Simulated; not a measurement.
## Sensitivity of a calculation on Zr3Pb (P1, 4 atoms in the cell) to its settings

```
CELL_PARAMETERS angstrom
     -2.23459     2.23459     4.97743
      2.23459    -2.23459     4.97743
      2.23459     2.23459    -4.97743
ATOMIC_POSITIONS crystal
  Zr 0.51127 0.53397 0.03159
  Zr 0.72302 0.23188 0.46492
  Zr 0.24184 0.71450 0.46367
  Pb 0.02388 0.01965 0.03982
```

Base run A: PBEsol, default PAW files made with PBE, self-consistent single point.

Its settings: basis.ecutwfc = 30.9 Ry; kpoints.mp_grid.grid = 6 6 8; kpoints.mp_grid.shift = 0.5 0.5 0.5; hamiltonian.xc = pbesol; hamiltonian.pseudopotentials = {kind: paw} (the program's default PAW files); scf.occupations.method = fermi_dirac; scf.occupations.width = 0.0073 Ry.

The starting cell was generated: these elements placed on a structure prototype, without a prior relaxation; it need not be a known phase or ordering of this composition. Its atoms were displaced at random. In the base run, with a pressure of about -8 GPa the cell is away from its equilibrium volume at this level. The program's pressure includes its estimate of the finite-basis (Pulay) stress.

ΔF is the free energy per atom less that of run A. 

Runs:
- B: crystal.symmetry.detect: default → false
- C: kpoints.mp_grid.grid: 6 6 8 → 7 7 8
- D: scf.occupations.width: 0.0073 Ry → 0.0037 Ry
- E: kpoints.mp_grid.shift: 0.5 0.5 0.5 → 0 0 0.5
- F: scf.occupations.width: 0.0073 Ry → 0.0007 Ry
- G: scf.mixing.preconditioner: default (the program chose Kerker) → kerker
- H: scf.mixing.algorithm: default (the program chose MSR1) → broyden; scf.mixing.beta: default → 0.7
- I: basis.precision: default → f64

| run | ΔF (meV/atom) | pressure (GPa) | largest force (eV/Å) | k-points |
|---|---|---|---|---|
| A | 0.00 | -8.09 | 0.825 | 144 |
| B | 0.00 | -8.09 | 0.825 | 144 |
| C | -0.29 | -8.11 | 0.826 | 196 |
| D | 13.0 | -8.14 | 0.823 | 144 |
| E | -0.40 | -8.11 | 0.826 | 144 |
| F | 17.2 | -8.15 | 0.820 | 144 |
| G | 0.00 | -8.09 | 0.825 | 144 |
| H | 0.00 | -8.09 | 0.825 | 144 |
| I | 0.00 | -8.09 | 0.825 | 144 |

Run D against A: The free energy rises by 13.0 meV/atom, the pressure moves little (-8.09 to -8.14 GPa) and the largest force hardly changes (0.825 to 0.823 eV/Å).

Run F against A: The free energy rises by 17.2 meV/atom, the pressure hardly changes (-8.09 to -8.15 GPa) and the largest force moves little (0.825 to 0.820 eV/Å).

Keys are those of the program.
